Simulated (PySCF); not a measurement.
Gas-phase reaction: S₂ + 6 SnF₂ → 2 SnS + 4 SnF₃

Energies from PySCF, thermal terms from the rigid-rotor harmonic-oscillator model, ideal gas at 1 bar. † marks an energy on the PBE0/def2-TZVP geometry and frequencies. CCSD(T) freezes the core. Open shells (unrestricted): S₂ (multiplicity 3), SnF₃ (multiplicity 2); the rest are closed-shell singlets. Sn: scalar-relativistic def2 core potential, no spin-orbit coupling. SnF₃: computed as isolated molecules; such fragments, hydroxides, amides, oligomers or adducts are transient or little studied in the gas. CCSD(T) isn't extrapolated to the basis-set limit; its ΔH°(298 K) is 379.9 kJ in def2-SVP and 430.5 kJ in def2-TZVPP. The harmonic model lacks anharmonicity and excited electronic states, which grow with temperature; levels with a mode under 35 cm⁻¹ are left out. Warning, large T1 diagnostic: SnS (CCSD(T)/def2-SVP†, CCSD(T)/def2-TZVPP†).

ΔH° and ΔS° at 298 K: CCSD(T)/def2-SVP† 380 kJ, -169 J/K; CCSD(T)/def2-TZVPP† 430 kJ, -169 J/K; PBE/def2-TZVP† 462 kJ, -169 J/K; r2SCAN/def2-TZVP† 415 kJ, -169 J/K.

**Question.** With the heat capacities included, give log10 K (1 bar) at 600, 1400, 1600, 1800, 2500 K from CCSD(T)/def2-SVP†, CCSD(T)/def2-TZVPP†, PBE/def2-TZVP†, r2SCAN/def2-TZVP†.

**Answer.** 
```csv
T (K),CCSD(T)/def2-SVP†,CCSD(T)/def2-TZVPP†,PBE/def2-TZVP†,r2SCAN/def2-TZVP†
600,-41.8,-46.2,-48.9,-44.8
1400,-22.3,-24.2,-25.4,-23.6
1600,-20.4,-22.1,-23.1,-21.5
1800,-18.9,-20.4,-21.3,-19.9
2500,-15.5,-16.6,-17.3,-16.3
```
